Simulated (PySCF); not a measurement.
Gas-phase reaction: BCl3 + 2 BCl3.NH3 → 3 BH2Cl + N2 + 6 Cl

Computed with PySCF and rigid-rotor harmonic-oscillator thermochemistry at 1 bar. † marks an energy on the PBE0/def2-TZVP geometry and frequencies; other levels use their own. MP2 freezes the core. 6-31G* has spherical d functions here. Open shells (unrestricted): Cl (multiplicity 2, electronic degeneracy 6); the rest are closed-shell singlets. Spin-orbit splitting is ignored; it lowers the true energy and changes the entropy of Cl. B3LYP is the form with VWN-RPA correlation. Adducts (BCl3.NH3) have no counterpoise correction, and HF, PBE, BLYP, B3LYP and PBE0 lack dispersion. BCl3.NH3, BH2Cl: computed as isolated molecules; such fragments, hydroxides, amides, oligomers or adducts are transient or little studied in the gas. MP2 isn't extrapolated to the basis-set limit; its ΔH°(298 K) is 1968.4 kJ in def2-SVP and 2069.7 kJ in def2-TZVPP. The harmonic model lacks anharmonicity and excited electronic states, which grow with temperature; levels with a mode under 35 cm⁻¹ are left out. Internal rotation in BCl3.NH3 is treated as a harmonic vibration of one conformer, which makes the entropy rough.

```json
[
 {"level": "B3LYP/6-31G*", "ΔE electronic, kJ": "1894", "ΔH°(298 K), kJ": "1826", "ΔS°(298 K), J/K": "953", "ΔG°(1000 K), kJ": "873"},
 {"level": "BLYP/def2-TZVP†", "ΔE electronic, kJ": "1863", "ΔH°(298 K), kJ": "1793", "ΔS°(298 K), J/K": "953", "ΔG°(1000 K), kJ": "840"},
 {"level": "HF/6-31G*", "ΔE electronic, kJ": "1378", "ΔH°(298 K), kJ": "1301", "ΔS°(298 K), J/K": "964", "ΔG°(1000 K), kJ": "335"},
 {"level": "MP2/def2-SVP†", "ΔE electronic, kJ": "2039", "ΔH°(298 K), kJ": "1968", "ΔS°(298 K), J/K": "953", "ΔG°(1000 K), kJ": "1016"},
 {"level": "PBE/def2-SVP", "ΔE electronic, kJ": "2205", "ΔH°(298 K), kJ": "2140", "ΔS°(298 K), J/K": "942", "ΔG°(1000 K), kJ": "1199"},
 {"level": "PBE0/def2-QZVP†", "ΔE electronic, kJ": "2113", "ΔH°(298 K), kJ": "2042", "ΔS°(298 K), J/K": "953", "ΔG°(1000 K), kJ": "1089"},
 {"level": "LDA/def2-TZVP†", "ΔE electronic, kJ": "2591", "ΔH°(298 K), kJ": "2520", "ΔS°(298 K), J/K": "953", "ΔG°(1000 K), kJ": "1567"}
]
```
ΔH° is lowest at HF/6-31G* and highest at LDA/def2-TZVP†. No reference value is set beside these.
